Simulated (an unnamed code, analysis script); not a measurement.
## Magnetovolume effects in NiN2: cost of one run

unnamed code; unnamed-code DFT, two collinear spin channels, from typed moments; PBE+U, PAW set soft_1; PAW set soft_1. The cell holds 6 atoms.

File input.yaml:

```yaml
crystal:
  lattice:
    - [-1.916638, 1.916638, 2.220163]
    - [1.916638, -1.916638, 2.220163]
    - [1.916638, 1.916638, -2.220163]
  atoms:
    - { symbol: Ni, position: [0.25, 0.25, 0.0], spin: 2.0 }
    - { symbol: Ni, position: [0.75, 0.75, 0.0], spin: 2.0 }
    - { symbol: "N", position: [0.1151, 0.6151, 0.7302] }
    - { symbol: "N", position: [0.6151, 0.8849, 0.5] }
    - { symbol: "N", position: [0.8849, 0.3849, 0.2698] }
    - { symbol: "N", position: [0.3849, 0.1151, 0.5] }
magnetization:
  spin_polarized: true
kpoints:
  mp_grid: { grid: [7, 7, 7] }
hamiltonian:
  xc: pbe
  hubbard:
    projectors: ortho-atomic
    sites: [{ species: Ni, l: d, u_eff: 3.0 }]
  pseudopotentials: { kind: paw, paw: { folder: soft_1 } }
scf:
  occupations: { method: fermi_dirac, width: 0.05 }
  max_iter: 120
  convergence: { dr2_threshold: 1.0e-08 }
```

Command:

```sh
dft run input.yaml --threads 2 --pin off --max-ram 5120MiB --backend cpu --events-out ev --progress --plain --runs-dir out
```

The cutoff in use is 420 eV. For reference, a run of the same kind (6 atoms, 244 k-points, 36 bands, 619 plane waves and two spins; 29 SCF cycles) took 4.2 min and 3.2 GiB on the same hardware.

Q: Estimate wall time and peak memory on 2 threads of Arm Neoverse V1, shared host.

A cutoff of 420 eV is a sphere of radius 10.5 Å⁻¹, so a cell of 33 Å³ holds about V·G³/6π² = 638 plane waves. Symmetry cuts the 7×7×7 mesh from 343 to 40 points. The run has 40 k-points, 36 bands, 619 plane waves and two spins. Taking the work of a cycle as k-points × spins × bands × plane waves, that is 0.16 times the reference, or 42 s at the reference's 29 cycles. The run needed 31 SCF cycles, which makes it about 45 s. One copy of the wavefunctions takes 0.027 GiB at 16 bytes a coefficient, against 0.16 GiB in the reference; grids, projectors and work arrays come on top. Measured: about 33 s, with a peak of 0.66 GiB. The run was quicker than this simple count says.

[Logs and program files are shortened in this print: banners, set-up blocks, solver, clock and traceback lines can be left out without a mark of their own.]

[Logs are printed without paths, hosts, clocks, repeated set-up lines and the standing remarks that a program may print on its own settings, such as how far it seeks lower states.]

[Hosts, paths, dates, database ids (printed as entryN), source tags and the programs' standing remarks are cut or masked in the printed files.]

[Where the input sets lower_state_search to off, the program did not look for lower states, so one may exist.]
